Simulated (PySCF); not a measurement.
C₄H₇BO, SMILES CC1=CB(O)C1. Geometry optimised at PBE-D3(BJ)/def2-SVP. This is a generated structure with no PubChem entry under its InChIKey; it may be hypothetical. The values are those of a single conformer.

Computed equilibrium geometry at PBE-D3(BJ)/def2-SVP (PySCF confirms it by a frequency run) as Cartesian coordinates in Å, and its point group (one conformer of several):
point group Cs.
```xyz
13

C      0.0642     2.4012     0.0000
C      0.0769     0.9095     0.0000
C      1.1007    -0.0049     0.0000
B      0.0226    -1.1293     0.0000
O     -0.0313    -2.4886     0.0000
C     -1.1456    -0.0196     0.0000
H     -0.4892     2.7806    -0.8865
H     -0.4892     2.7806     0.8865
H      1.0827     2.8363     0.0000
H      2.1846     0.1931     0.0000
H      0.8593    -2.8850     0.0000
H     -1.7940     0.0658    -0.8998
H     -1.7940     0.0658     0.8998
```
